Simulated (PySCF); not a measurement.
Gas-phase reaction: InHCl₂ + H = InH₂Cl + Cl

Energies from PySCF, thermal terms from the rigid-rotor harmonic-oscillator model, ideal gas at 1 bar. † marks an energy on the PBE0/def2-TZVP geometry and frequencies; other levels use their own. CCSD(T) freezes the core. Open shells (unrestricted): H (multiplicity 2), Cl (multiplicity 2); the rest are closed-shell singlets. Spin-orbit splitting is ignored; it lowers the true energy and changes the entropy of Cl. In: scalar-relativistic def2 core potential, no spin-orbit coupling. InHCl₂, InH₂Cl: computed as isolated molecules; such fragments, hydroxides, amides, oligomers or adducts are transient or little studied in the gas. CCSD(T) isn't extrapolated to the basis-set limit.

CCSD(T)/def2-TZVPP† gives ΔH°(298 K) = 86 kJ.

Task: What do PBE0/def2-SVP†, PBE/def2-SVP, HF/def2-TZVP† give?

Result: PBE0/def2-SVP†: 101 kJ; PBE/def2-SVP: 109 kJ; HF/def2-TZVP†: 75 kJ. For scale, ΔH°(298 K) is 86 kJ at this level, 99 kJ at ωB97M-V/def2-TZVP†, and runs from 65 to 123 kJ over the 18 levels computed.
